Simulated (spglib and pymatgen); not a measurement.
Ba(AgTe)2 in Pnma

Space group Pnma (No. 62); a = 11.0010 Å, b = 4.6449 Å, c = 11.9345 Å, α = β = γ = 90.00°

```tsv
atom	site	symmetry	x	y	z
Ba	4c	.m.	0.2534	0.2500	0.1916
Ag	4c	.m.	0.0586	0.2500	0.4524
Ag	4c	.m.	0.0561	0.2500	0.9172
Te	4c	.m.	0.3165	0.2500	0.4781
Te	4c	.m.	0.0191	0.7500	0.3128
```

All Ag atoms are moved by 0.15 Å along [001], the rest is kept.

**Question.** What space group results, and how do the sites split?

**Answer.** Orthorhombic, point group mm2 (order 4, from 8), Pearson symbol oP20. Sites in one of the equivalent settings:

Space group Pmn2₁ (No. 31); a = 4.645 Å, b = 11.001 Å, c = 11.935 Å, α = β = γ = 90.00°

```tsv
atom	site	symmetry	x	y	z
Ba	2a	m..	0.0000	0.0034	0.1916
Ba	2a	m..	0.0000	0.5034	0.3084
Ag	2a	m..	0.0000	0.3086	0.0350
Ag	2a	m..	0.0000	0.8086	0.4399
Ag	2a	m..	0.5000	0.1939	0.4046
Ag	2a	m..	0.0000	0.3061	0.5703
Te	2a	m..	0.0000	0.0665	0.4781
Te	2a	m..	0.0000	0.5665	0.0219
Te	2a	m..	0.0000	0.2309	0.8128
Te	2a	m..	0.5000	0.2691	0.1872
```

Coordinates from mp-18501 of the Materials Project (computed, not measured). Analysis: spglib and pymatgen, 0.01 Å.
